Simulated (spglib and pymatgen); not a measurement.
This cell was written in a non-standard basis with a shifted origin.

```xyz
5
Lattice="5.0424 0.0000 -5.0424 0.0000 5.0424 5.0424 0.0000 0.0000 5.0424" Properties=species:S:1:pos:R:3 pbc="T T T"
Al     3.3622     3.7917     5.2547
N      0.8410     1.2705     2.7335
Pr     3.3622     1.2705     2.7335
Pr     0.8410     1.2705     5.2547
Pr     0.8410     3.7917     7.7760
```

Problem. Find the space group, the conventional cell and the occupied Wyckoff positions.

Solution. Cubic, point group m-3m, Pearson symbol cP5, anti-perovskite structure; the primitive cell holds 5 atoms. Sites, in one of the equivalent choices of origin:

Space group Pm-3m (No. 221); a = b = c = 5.042 Å, α = β = γ = 90.00°

```tsv
atom	site	symmetry	x	y	z
Pr	3c	4/mm.m	0.0000	0.5000	0.5000
Al	1a	m-3m	0.0000	0.0000	0.0000
N	1b	m-3m	0.5000	0.5000	0.5000
```

Coordinates from mp-1094072 of the Materials Project (computed, not measured). Worked out with spglib and pymatgen to 0.01 Å.
